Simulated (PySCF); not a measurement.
Gas-phase reaction: 2 HBO₂ + B₂H₆ = 4 BO + 4 H₂

Computed with PySCF and rigid-rotor harmonic-oscillator thermochemistry at 1 bar. † marks an energy on the PBE0/def2-TZVP geometry and frequencies; other levels use their own. 6-31G* has spherical d functions here. Open shells (unrestricted): BO (multiplicity 2); the rest are closed-shell singlets. B3LYP is the form with VWN-RPA correlation. The harmonic model lacks anharmonicity and excited electronic states, which grow with temperature; levels with a mode under 35 cm⁻¹ are left out.

ΔH° and ΔS° at 298 K: B3LYP/6-31G* 1085 kJ, 617 J/K; HF/def2-TZVP† 912 kJ, 618 J/K; M06-2X/def2-TZVP† 1104 kJ, 618 J/K; PBE/def2-SVP 1132 kJ, 615 J/K.

Q: With the heat capacities included, give log10 K (1 bar) at 500, 600, 1200, 1600, 2500 K from B3LYP/6-31G*, HF/def2-TZVP†, M06-2X/def2-TZVP†, PBE/def2-SVP.

A: 
```csv
T (K),B3LYP/6-31G*,HF/def2-TZVP†,M06-2X/def2-TZVP†,PBE/def2-SVP
500,-80.7,-62.6,-82.7,-85.7
600,-61.6,-46.5,-63.2,-65.8
1200,-13.7,-6.2,-14.5,-16.0
1600,-1.8,3.8,-2.5,-3.7
2500,10.7,14.3,10.3,9.4
```
